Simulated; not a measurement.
# How many bands does the GW gap of WSeS (layered bulk) (P6_3mc) need?

Wanted: a G0W0 gap for WSeS (layered bulk) (P6_3mc) that is converged in bands and cutoff, or an estimate of the limit.

Method: G0W0 on PBEsol, plane waves, PAW; PAW set soft_1.

The structure was built from a prototype and need not be the compound's stable phase.

## 1. Set-up

The structure is hexagonal, space group P6_3mc (No. 186). Conventional cell: a = 3.171 Å, b = 3.171 Å, c = 12.076 Å, α = 90.00°, β = 90.00°, γ = 120.00°. Nearest to W lie 3 S at 2.39 Å and 3 Se at 2.51 Å. S has 3 W at 2.39 Å nearest. Nearest to Se lie 3 W at 2.51 Å. It derives from S1Se1W1. Farther neighbours and most contacts between anions are not listed.

The structure was relaxed with PBEsol-D3(BJ). The runs that relaxed it are not among those shown. Spin-orbit coupling is left out unless a step names it.

## 2. 111 empty bands, screening to 60 eV

Now the one-shot GW correction: screening in the RPA, then the self-energy of the levels asked for. This step takes PAW set soft_1 files.

The input, input.yaml:

```yaml
crystal:
  lattice:
    - [3.1714550191, 0.0, 0.0]
    - [-1.5857275096, 2.7465606135, 0.0]
    - [0.0, 0.0, 12.0762625023]
  atoms:
    - { symbol: W, position: [0.3333333333, 0.6666666667, 0.2549127471] }
    - { symbol: S, position: [0.6666666667, 0.3333333333, 0.3822884343] }
    - { symbol: Se, position: [0.6666666667, 0.3333333333, 0.1127988187] }
    - { symbol: W, position: [0.6666666667, 0.3333333333, 0.7549127471] }
    - { symbol: S, position: [0.3333333333, 0.6666666667, 0.8822884343] }
    - { symbol: Se, position: [0.3333333333, 0.6666666667, 0.6127988187] }
kpoints:
  mp_grid: { grid: [9, 9, 2] }
hamiltonian:
  xc: pbesol
  pseudopotentials: { kind: paw, paw: { folder: soft_1 }, xc_functional: pbe }
scf:
  occupations: { method: fixed }
gw:
  n_empty_bands: 111
  ecut_chi: 60
  qp_bands: [v2, c2]
  qp_kpoints: band_edges
  screening: { model: contour_deformation }
```

Command:

```
$ dft run input.yaml --threads 2 --pin off --max-ram 92160MiB --backend cuda --events-out ev --progress --plain --runs-dir out --devices 1 --max-vram 13GiB
```

Numbers of over 12 decimals in the logs are rounded to 6 here.

Log:

```text
GPUs: using 1 of 1 available (devices: 1).
Engine: dft, x86_64-unknown-linux-gnu
Pseudopotentials: kind: paw
Pseudopotential: W, paw, valence charge 14, recommended cutoff 420 eV (normal), soft_1/W.paw
Pseudopotential: S, paw, valence charge 6, recommended cutoff 420 eV (normal), soft_1/S.paw
Pseudopotential: Se, paw, valence charge 16, recommended cutoff 420 eV (normal), soft_1/Se.paw
Functional definition: PBEsol
  exchange = pbesol_x
  correlation = pbesol_c
device memory: the entry about to start is reckoned to put 1.6 GiB on a device that reports 28.1 GiB free (of which the cap on the GPU budget leaves the run 13.0 GiB)
GPU FFT provider: cuFFT
GPU libraries: cuBLAS 13.8.2, cuFFT 12.4.0, cuSOLVER 12.3.4
Crystal: 6 atoms, lattice volume = 105.191 Å³
Basis set: ecut = 420 eV, 2069 PW (Γ)
Bands: 44, of which v1, the nominal top of the filled ones, is band 36 counted from 1 (35 counted from 0)
Symmetry: 12 space group operations
Space group: P63mc (ITA 186), of the structure as read, at distance tolerance 4.7e-5 Å
k-points: 24 of 162
Non-local potential: W, projectors of the file, l = 0: 3, l = 1: 2, l = 2: 2, l = 3: 1
Non-local potential: S, projectors of the file, l = 0: 2, l = 1: 2, l = 2: 1
Non-local potential: Se, projectors of the file, l = 0: 2, l = 1: 2, l = 2: 3, l = 3: 1
PAW form: soft (Blöchl's): semilocal exchange-correlation on the pseudo side does not see the compensation charge
PAW frozen core: W, regenerated for the run's functional, and the local potential with it (the file was generated under x = pbe(κ = 0.804, μ = 0.219515), c = pbe(β = 0.066725))
PAW frozen core: S, regenerated for the run's functional, and the local potential with it (the file was generated under x = pbe(κ = 0.804, μ = 0.219515), c = pbe(β = 0.066725))
PAW frozen core: Se, regenerated for the run's functional, and the local potential with it (the file was generated under x = pbe(κ = 0.804, μ = 0.219515), c = pbe(β = 0.066725))
PAW one-centre angular grid: W, 590 points (default); XC on 64 Gauss nodes
PAW one-centre angular grid: S, 110 points (default); XC on 64 Gauss nodes
PAW one-centre angular grid: Se, 590 points (default); XC on 64 Gauss nodes
Initial density: superposition of atomic densities (chi_scale 0.1, normalization cell, long waves kept (reshape's long-wave potential 0.02 eV rms))
Initial wavefunctions: pseudopotential atomic-orbital guess
GPU buffer pool allocated for 46656 grid points (all kernels)
GPU transforms: local potential and band sums: pruned to the plane-wave sphere, on 24×24×81
Functional: x = pbesol(κ = 0.804, μ = 0.123457), c = pbesol(β = 0.046)
SCF iter   1: F=—  HF=-33138.961871 eV  |F-HF|=—  |Δ(HF+E_count)|=         —  Δρ=4.10e-2  dr2=5.37e0  ethr=3.10e-3  ⟨swp⟩=4.9  Hψ=3729  notcnv=0  defer=115
preconditioner: auto → Resta (q_TF=auto, 2.561 Å⁻¹)  ε∞=7.0  [insulator: Δε(μ)=0.748 eV  Ē_g=8.838 eV  n_scr=38 (ndim 8)  ℏωp=21.7 eV  f_vac=0.000  ε∞_Penn≈7.0]
SCF iter   2: F=—  HF=-33138.047715 eV  |F-HF|=—  |Δ(HF+E_count)|=   9.14e-1  Δρ=2.41e-2  dr2=9.56e-1  ethr=3.10e-3  ⟨swp⟩=2.2  Hψ=1540  notcnv=0  defer=122
SCF iter   3: F=—  HF=-33137.791862 eV  |F-HF|=—  |Δ(HF+E_count)|=   2.56e-1  Δρ=7.83e-3  dr2=1.95e-1  ethr=1.33e-3  ⟨swp⟩=2.6  Hψ=1461  notcnv=0  defer=115
SCF iter   4: F=—  HF=-33137.756817 eV  |F-HF|=—  |Δ(HF+E_count)|=   3.50e-2  Δρ=2.70e-3  dr2=9.35e-3  ethr=2.71e-4  ⟨swp⟩=2.8  Hψ=1655  notcnv=0  defer=140
SCF iter   5: F=—  HF=-33137.756414 eV  |F-HF|=—  |Δ(HF+E_count)|=   4.03e-4  Δρ=7.56e-4  dr2=9.89e-4  ethr=1.30e-5  ⟨swp⟩=2.6  Hψ=1868  notcnv=0  defer=143
SCF iter   6: F=—  HF=-33137.756545 eV  |F-HF|=—  |Δ(HF+E_count)|=   1.31e-4  Δρ=3.27e-4  dr2=1.47e-4  ethr=1.37e-6  ⟨swp⟩=2.0  Hψ=1856  notcnv=0  defer=142
SCF iter   7: F=—  HF=-33137.756597 eV  |F-HF|=—  |Δ(HF+E_count)|=   5.12e-5  Δρ=1.19e-4  dr2=1.47e-5  ethr=2.05e-7  ⟨swp⟩=2.0  Hψ=1824  notcnv=0  defer=114
SCF iter   8: F=—  HF=-33137.756610 eV  |F-HF|=—  |Δ(HF+E_count)|=   1.34e-5  Δρ=2.78e-5  dr2=7.10e-7  ethr=2.04e-8  ⟨swp⟩=2.0  Hψ=1464  notcnv=0  defer=64
SCF iter   9: F=-33137.756611 eV  HF=-33137.756611 eV  |F-HF|=1.16e-8  |Δ(HF+E_count)|=   8.44e-7  Δρ=5.01e-6  dr2=2.68e-8  ethr=1.39e-10  ⟨swp⟩=10.8  Hψ=4391  notcnv=0
SCF 1 converged in 9 iterations: F = -33137.756611 eV  dr2 = 2.68e-8
  greatest PAW one-centre occupation: 1.000 electrons in one spin orbital (limit 2), on the Se atom at site 5 (counted from 0), in its partial waves of l = 2
device memory: the entry about to start is reckoned to put 1.6 GiB (of the 1.8 GiB reckoned in all, the device holds 0.2 GiB already) on a device that reports 33.2 GiB free (of which the cap on the GPU budget leaves the run 12.9 GiB)
NSCF: frozen V_eff on 24 k-points, pencils in batches of 32, up to order 176
the band table was solved once the SCF had ended and its energy, with any forces and stress, was formed, with the checks that follow a solve (4373 applications of the Hamiltonian). They found nothing against the state; the energy, forces and stress were not computed again (output.eigenvalues in the input reference)
device memory: the entry about to start is reckoned to put 2.9 GiB on a device that reports 33.4 GiB free (of which the cap on the GPU budget leaves the run 13.0 GiB)
NSCF: frozen V_eff on 24 k-points
G₀W₀ screening: q 1/24
[... further progress lines ...]
device memory: the entry about to start is reckoned to put 0.6 GiB on a device that reports 47.9 GiB free (of which the cap on the GPU budget leaves the run 13.0 GiB)
NSCF: frozen V_eff on 1 k-points
device memory: the entry about to start is reckoned to put 0.6 GiB on a device that reports 48.0 GiB free (of which the cap on the GPU budget leaves the run 13.0 GiB)
NSCF: frozen V_eff on 1 k-points
SCF converged after 9 iterations
Free energy (F): -33137.756611 eV
Harris-Foulkes:  -33137.756611 eV  (|F-HF|=1.16e-8)
Internal energy: -33137.756611 eV  (E = F + TS)
E sigma→0 (E₀):  -33137.756611 eV
Fermi energy:    13.620788 eV
--- Per-component energies (eV) ---
  E_band       = -965.439136
  E_kinetic    = 1285.343425
  E_local      = -7828.089323  (includes V_loc(G=0)·N_el)
  E_nonlocal   = -681.126899
  E_hartree    = 3899.054932
  E_xc         = -881.281731
  E_vxc        = -813.845396  (∫ρ·V_xc dr)
  E_paw        = -22259.357585  (= ΣΔE_a)
  E_vpaw       = -725.833751  (= ΣTr[D̂ρ^β])
  E_aug_tail   = -0.000404  (compensation charges beyond the density's cutoff)
  E_ewald      = -6674.883543
  E_core_change = 2.584518  (= ΣΔE_core)
  E_smearing   = -0.000000  (= −TS)
  E_closure    = 0.000000  (closes the sum)
  Σ components = -33137.756611   (vs F -33137.756611, Δ=0.00e0)
--- Band table (eV; the first three rows and the last of 24) ---
  k-point 0: bands = [... 32 lower, 11.8472, 11.8744, 12.7507, 13.6208, 15.9576, 15.9576, 16.0030, 16.0030, ... 4 higher]
  k-point 1: bands = [... 32 lower, 11.7983, 11.7983, 13.3867, 13.3867, 15.9766, 15.9766, 15.9766, 15.9766, ... 4 higher]
  k-point 2: bands = [... 32 lower, 11.6616, 11.9923, 12.7462, 13.1600, 15.6571, 15.8001, 15.8261, 15.9551, ... 4 higher]
  k-point 23: bands = [... 32 lower, 10.4351, 10.4351, 12.8827, 12.8827, 14.9237, 14.9237, 15.8220, 15.8220, ... 4 higher]
--- G₀W₀: contour deformation, 7 samples at zero and on the imaginary axis and 1 off it, 162 q-points, 111 empty bands' worth ---
  eigenvalues of the whole cell's RPA ε∞ on this k-mesh (on a slab, of 1 + 4πα/V) = 8.9277, 15.4023, 15.4023; static W/v taken at q = 0 is 0.077236
  bands read: the sum over 147 bands ends inside a degenerate multiplet in 13 slots, whose members it reads at an even weight; the widest, k=1: bands 145 to 148 (counted from 1) at 3/4 each
  gw.qp_kpoints: band_edges: 13 of 24 stored k-points solved, in 1 pass; an edge of the gap read off the rows below is read off those points alone
    valence top: of the k-points left out ik 16 came nearest to being solved in a further pass, in band 36 (counted from 1, as in the quasiparticle table): it holds the edge there only if its correction is more favourable than any solved in that band by at least 0.999 eV; those differ by 0.252 eV
    conduction bottom: of the k-points left out ik 14 came nearest to being solved in a further pass, in band 37 (counted from 1, as in the quasiparticle table): it holds the edge there only if its correction is more favourable than any solved in that band by at least 0.523 eV; those differ by 0.146 eV
    ik  band        ε_KS         Σx   Σc(E_QP)       V_xc       Z   E_QP_lin       E_QP  E_QP is
     0    35     12.7507   -18.5329     1.8981   -16.7660  0.7737    12.8818    12.8821  root
     0    36     13.6208   -19.4660     0.8020   -19.0710  0.7706    14.0267    14.0277  root
     0    37     15.9576   -13.8868    -3.7640   -18.3891  0.7610    16.7062    16.6959  root
     0    38     15.9576   -13.8868    -3.7640   -18.3891  0.7610    16.7062    16.6959  root
     1    35     13.3867   -19.2190     1.1042   -18.4501  0.7717    13.7211    13.7219  root
     1    36     13.3867   -19.2190     1.1042   -18.4501  0.7717    13.7211    13.7219  root
     1    37     15.9766   -13.9050    -3.8027   -18.4720  0.7641    16.7515    16.7409  root
     1    38     15.9766   -13.9050    -3.8027   -18.4720  0.7641    16.7515    16.7409  root
     2    35     12.7462   -18.6541     1.9509   -16.8353  0.7736    12.8782    12.8785  root
     2    36     13.1600   -19.2497     1.0284   -18.5870  0.7693    13.5246    13.5257  root
     2    37     15.6571   -13.8870    -3.6205   -18.2354  0.7667    16.3946    16.3850  root
     2    38     15.8001   -13.9713    -3.5441   -18.2227  0.7627    16.5170    16.5075  root
     3    35     13.0680   -19.1743     1.2552   -18.2334  0.7700    13.3815    13.3823  root
     3    36     13.0680   -19.1743     1.2552   -18.2334  0.7700    13.3815    13.3823  root
     3    37     15.7757   -13.9036    -3.6789   -18.3328  0.7687    16.5360    16.5259  root
     3    38     15.7757   -13.9036    -3.6789   -18.3328  0.7687    16.5360    16.5259  root
     4    35     12.1611   -18.8764     1.6055   -17.5280  0.7614    12.4174    12.4182  root
     4    36     12.2219   -18.9387     1.8168   -17.3308  0.7625    12.4302    12.4308  root
     4    37     14.7748   -13.6042    -3.4437   -17.7432  0.7765    15.4763    15.4701  root
     4    38     15.4251   -14.3073    -3.5340   -18.5644  0.7662    16.1568    16.1481  root
    10    35     12.4844   -19.1708     1.3680   -18.1219  0.7637    12.8023    12.8035  root
    10    36     12.5005   -18.8954     1.9610   -17.0894  0.7692    12.6552    12.6555  root
    10    37     14.8024   -13.5861    -3.3116   -17.5769  0.7767    15.4873    15.4815  root
    10    38     15.5166   -14.0624    -3.6985   -18.5264  0.7717    16.2917    16.2821  root
[...]
22    35     12.7371   -18.1719     0.9374   -17.5380  0.7697    13.0399    13.0407  root
    22    36     13.1015   -18.8258     0.7745   -18.4197  0.7710    13.4690    13.4700  root
    22    37     14.9274   -15.7643    -3.4680   -20.0401  0.7683    15.7441    15.7352  root
    22    38     14.9274   -15.7643    -3.4680   -20.0401  0.7683    15.7441    15.7352  root
    23    35     12.8827   -18.3469     0.8437   -17.8326  0.7706    13.2112    13.2121  root
    23    36     12.8827   -18.3469     0.8437   -17.8326  0.7706    13.2112    13.2121  root
    23    37     14.9237   -15.7480    -3.4680   -20.0235  0.7684    15.7401    15.7312  root
    23    38     14.9237   -15.7480    -3.4680   -20.0235  0.7684    15.7401    15.7312  root
```

Elapsed: 42 s, on 1 × NVIDIA H100 80GB HBM3 (shared by 6 runs) with 2 threads of AMD EPYC 7R13 (Zen 3), shared host; peak memory 1.3 GiB; 54 s of CPU time.

Numbers from this step:

```
bands summed                                 : 147
RPA ε∞ on this mesh (eigenvalues)            : 8.928, 15.40, 15.40
plane waves in the screening matrix          : 99
q-points in the mesh                         : 162
G0W0 gap on the mesh                         : 1.004 eV
k of the valence top                         : 0, 0, 0
k of the conduction bottom                   : 0.1111, 0.2222, 0
starting gap on the mesh                     : 0.7494 eV
Z at the valence top                         : 0.7706
Z at the conduction bottom                   : 0.7791
least direct G0W0 gap on the computed points : 2.265 eV
```

The gap on the mesh goes from 0.75 eV to 1.00 eV, a correction of +0.25 eV. Between the two edge states, bare exchange in place of the xc potential would open the gap by 4.33 eV, and correlation takes back 4.08 eV.

## 3. 438 empty bands, screening to 150 eV

Another rung: the empty bands reach about as high as the screening cutoff, so the two stay in balance.

input.yaml: that of step 2 with these lines changed.

```diff
@@ -20,4 +20,4 @@
 gw:
-  n_empty_bands: 111
-  ecut_chi: 60
+  n_empty_bands: 438
+  ecut_chi: 150.0
   qp_bands: [v2, c2]
```

Log:

```text
GPUs: using 1 of 1 available (devices: 1).
[...]
GPU FFT provider: cuFFT
GPU libraries: cuBLAS 13.8.2, cuFFT 12.4.0, cuSOLVER 12.3.4
Crystal: 6 atoms, lattice volume = 105.191 Å³
Basis set: ecut = 420 eV, 2069 PW (Γ)
Bands: 44, of which v1, the nominal top of the filled ones, is band 36 counted from 1 (35 counted from 0)
Symmetry: 12 space group operations
[...]
k-points: 24 of 162
[...]
GPU buffer pool allocated for 46656 grid points (all kernels)
[...]
SCF iter   1: F=—  HF=-33138.961871 eV  |F-HF|=—  |Δ(HF+E_count)|=         —  Δρ=4.10e-2  dr2=5.37e0  ethr=3.10e-3  ⟨swp⟩=4.9  Hψ=3729  notcnv=0  defer=115
[...]
SCF iter   9: F=-33137.756611 eV  HF=-33137.756611 eV  |F-HF|=1.16e-8  |Δ(HF+E_count)|=   8.44e-7  Δρ=5.01e-6  dr2=2.68e-8  ethr=1.39e-10  ⟨swp⟩=10.8  Hψ=4391  notcnv=0
SCF 1 converged in 9 iterations: F = -33137.756611 eV  dr2 = 2.68e-8
[...]
NSCF: frozen V_eff on 24 k-points, pencils in batches of 32, up to order 176
[...]
NSCF: frozen V_eff on 24 k-points
G₀W₀ screening: q 1/24
[... further progress lines ...]
[...]
SCF converged after 9 iterations
Free energy (F): -33137.756611 eV
[...]
Internal energy: -33137.756611 eV  (E = F + TS)
E sigma→0 (E₀):  -33137.756611 eV
Fermi energy:    13.620788 eV
[...]
--- Band table (eV; the first three rows and the last of 24) ---
  k-point 0: bands = [... 32 lower, 11.8472, 11.8744, 12.7507, 13.6208, 15.9576, 15.9576, 16.0030, 16.0030, ... 4 higher]
  k-point 1: bands = [... 32 lower, 11.7983, 11.7983, 13.3867, 13.3867, 15.9766, 15.9766, 15.9766, 15.9766, ... 4 higher]
  k-point 2: bands = [... 32 lower, 11.6616, 11.9923, 12.7462, 13.1600, 15.6571, 15.8001, 15.8261, 15.9551, ... 4 higher]
  k-point 23: bands = [... 32 lower, 10.4351, 10.4351, 12.8827, 12.8827, 14.9237, 14.9237, 15.8220, 15.8220, ... 4 higher]
[...]
0    35     12.7507   -18.5329     1.3689   -16.7660  0.7671    12.3508    12.3527  root
     0    36     13.6208   -19.4660     0.2530   -19.0710  0.7625    13.4786    13.4788  root
     0    37     15.9576   -13.8868    -4.2767   -18.3891  0.7534    16.1841    16.1832  root
     0    38     15.9576   -13.8868    -4.2767   -18.3891  0.7534    16.1841    16.1832  root
     1    35     13.3867   -19.2190     0.5628   -18.4501  0.7641    13.1802    13.1806  root
     1    36     13.3867   -19.2190     0.5628   -18.4501  0.7641    13.1802    13.1806  root
     1    37     15.9766   -13.9050    -4.3150   -18.4720  0.7570    16.2296    16.2286  root
     1    38     15.9766   -13.9050    -4.3150   -18.4720  0.7570    16.2296    16.2286  root
[...]
23    35     12.8827   -18.3469     0.3738   -17.8326  0.7645    12.7420    12.7422  root
    23    36     12.8827   -18.3469     0.3738   -17.8326  0.7645    12.7420    12.7422  root
    23    37     14.9237   -15.7480    -3.9828   -20.0235  0.7597    15.2174    15.2164  root
    23    38     14.9237   -15.7480    -3.9828   -20.0235  0.7597    15.2174    15.2164  root
```

Wall time 2.8 min (1 × NVIDIA H100 80GB HBM3 (shared by 6 runs) with 2 threads); peak memory 2.4 GiB.

This step gave:

```
bands summed                                 : 474
RPA ε∞ on this mesh (eigenvalues)            : 8.835, 14.90, 14.90
plane waves in the screening matrix          : 463
q-points in the mesh                         : 162
G0W0 gap on the mesh                         : 1.103 eV
k of the valence top                         : 0, 0, 0
k of the conduction bottom                   : 0.1111, 0.2222, 0
starting gap on the mesh                     : 0.7494 eV
Z at the valence top                         : 0.7625
Z at the conduction bottom                   : 0.7728
least direct G0W0 gap on the computed points : 2.249 eV
```

Against the run with 9×9×2 mesh, 111 empty bands, screening to 60 eV, PAW set soft_1 files, the gap moves by +0.10 eV.

## 4. Side by side

Times are wall times on 1 × NVIDIA H100 80GB HBM3 (shared by 6 runs) with 2 threads of AMD EPYC 7R13 (Zen 3), shared host, good to a factor of about two.

| mesh | files | frequency | bands summed | cutoff (eV) | start (eV) | G0W0 (eV) | time | host memory (GiB) |
| --- | --- | --- | --- | --- | --- | --- | --- | --- |
| 9×9×2 | PAW set soft_1 | contour deformation | 147 | 60 | 0.749 | 1.004 | 42 s | 1.3 |
| 9×9×2 | PAW set soft_1 | contour deformation | 474 | 150 | 0.749 | 1.103 | 2.8 min | 2.4 |

The parts of the quasiparticle energy at the two band edges (eV; QP = start + Σx + Σc − Vxc):

| run | edge | start | Σx | Σc | Vxc | Z | QP |
| --- | --- | --- | --- | --- | --- | --- | --- |
| 147 bands | valence top | 13.62 | -19.47 | 0.80 | -19.07 | 0.77 | 14.03 |
| 147 bands | conduction bottom | 14.37 | -13.51 | -3.28 | -17.44 | 0.78 | 15.03 |
| 474 bands | valence top | 13.62 | -19.47 | 0.25 | -19.07 | 0.76 | 13.48 |
| 474 bands | conduction bottom | 14.37 | -13.51 | -3.73 | -17.44 | 0.77 | 14.58 |

## 5. Outcome

| Property | Result |
| --- | --- |
| 147 bands, 60 eV | 1.004 eV |
| 474 bands, 150 eV | 1.103 eV |
| estimated limit in bands and cutoff | 1.15 eV |
| mesh and start | 9×9×2, PBEsol |

**Reading.** A line in one over the bands through the two rungs gives 1.15 eV, +0.04 eV from the top rung; with two points alone it is an unchecked estimate. The rungs stand 0.14 eV (147 bands) and 0.04 eV (474 bands) from it. From 147 to 474 bands the gap moves by +0.10 eV while the time grows 4.0-fold. Σc changes by −0.55 eV at the valence top and −0.45 eV at the conduction bottom, so the levels themselves move more than the gap between them. The 9×9×2 mesh misses a band edge: over a band path and the mesh of a run apart the PBEsol gap is 0.63 eV, so the G0W0 gap over the zone may lie about 0.12 eV below its value on the mesh. The many-body steps are scalar-relativistic: spin-orbit coupling is not in them.

[Paths, hosts, dates, memory and timing lines, banners, echoed tables and standing remarks are left out of the program output.]

[Logs are printed without paths, hosts, clocks, repeated set-up lines and the standing remarks that a program may print on its own settings, such as how far it seeks lower states.]

[Runs of the session that timed out or met a known fault of the program may be left out.]

[Cells called generated may have been cut or substituted from an entry of the Crystallography Open Database or the Materials Project.]

[Hosts, paths, dates, database ids (printed as entryN), source tags and the programs' standing remarks are cut or masked in the printed files.]
